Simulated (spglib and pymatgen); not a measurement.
**Be4AlFe: one structure**

```
CELL_PARAMETERS angstrom
      0.00000     2.98528     2.98528
      2.98528     0.00000     2.98528
      2.98528     2.98528     0.00000
ATOMIC_POSITIONS crystal
  Be 0.12309 0.12309 0.12309
  Be 0.63073 0.12309 0.12309
  Be 0.12309 0.63073 0.12309
  Be 0.12309 0.12309 0.63073
  Al 0.50000 0.50000 0.50000
  Fe 0.75000 0.75000 0.75000
```

Task: Give the reciprocal lattice vectors (with 2π) and the volume of the Brillouin zone.

Result: rows in 1/Å:
```
-1.0524   1.0524   1.0524
 1.0524  -1.0524   1.0524
 1.0524   1.0524  -1.0524
```

Zone volume 4.662 Å⁻³.

Task: How many irreducible k-points remain of a Γ-centred 10×10×10 mesh, with time reversal?

Result: 47 of 1000.

Coordinates from mp-1227272 of the Materials Project (computed, not measured). Analysis: spglib and pymatgen, 0.01 Å.
